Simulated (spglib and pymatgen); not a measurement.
# K₂MnAgF₆ in Fm-3m

Space group Fm-3m (No. 225); a = b = c = 8.665 Å, α = β = γ = 90.00°

| atom | site | symmetry | x | y | z |
|---|---|---|---|---|---|
| K | 8c | -43m | 0.2500 | 0.2500 | 0.2500 |
| Mn | 4a | m-3m | 0.0000 | 0.0000 | 0.0000 |
| Ag | 4b | m-3m | 0.5000 | 0.5000 | 0.5000 |
| F | 24e | 4m.m | 0.0000 | 0.0000 | 0.2268 |

Generate every atomic position in the conventional cell.

40 atoms, in fractional coordinates:

```tsv
atom	x	y	z
K	0.2500	0.2500	0.2500
K	0.2500	0.2500	0.7500
K	0.2500	0.7500	0.2500
K	0.2500	0.7500	0.7500
K	0.7500	0.2500	0.2500
K	0.7500	0.2500	0.7500
K	0.7500	0.7500	0.2500
K	0.7500	0.7500	0.7500
Mn	0.0000	0.0000	0.0000
Mn	0.0000	0.5000	0.5000
Mn	0.5000	0.0000	0.5000
Mn	0.5000	0.5000	0.0000
Ag	0.0000	0.0000	0.5000
Ag	0.0000	0.5000	0.0000
Ag	0.5000	0.0000	0.0000
Ag	0.5000	0.5000	0.5000
F	0.0000	0.0000	0.2268
F	0.0000	0.0000	0.7732
F	0.0000	0.2268	0.0000
F	0.0000	0.2732	0.5000
F	0.0000	0.5000	0.2732
F	0.0000	0.5000	0.7268
F	0.0000	0.7268	0.5000
F	0.0000	0.7732	0.0000
F	0.2268	0.0000	0.0000
F	0.2268	0.5000	0.5000
F	0.2732	0.0000	0.5000
F	0.2732	0.5000	0.0000
F	0.5000	0.0000	0.2732
F	0.5000	0.0000	0.7268
F	0.5000	0.2268	0.5000
F	0.5000	0.2732	0.0000
F	0.5000	0.5000	0.2268
F	0.5000	0.5000	0.7732
F	0.5000	0.7268	0.0000
F	0.5000	0.7732	0.5000
F	0.7268	0.0000	0.5000
F	0.7268	0.5000	0.0000
F	0.7732	0.0000	0.0000
F	0.7732	0.5000	0.5000
```

Structure: Materials Project mp-1112281, relaxed with DFT. Worked out with spglib and pymatgen to 0.01 Å.
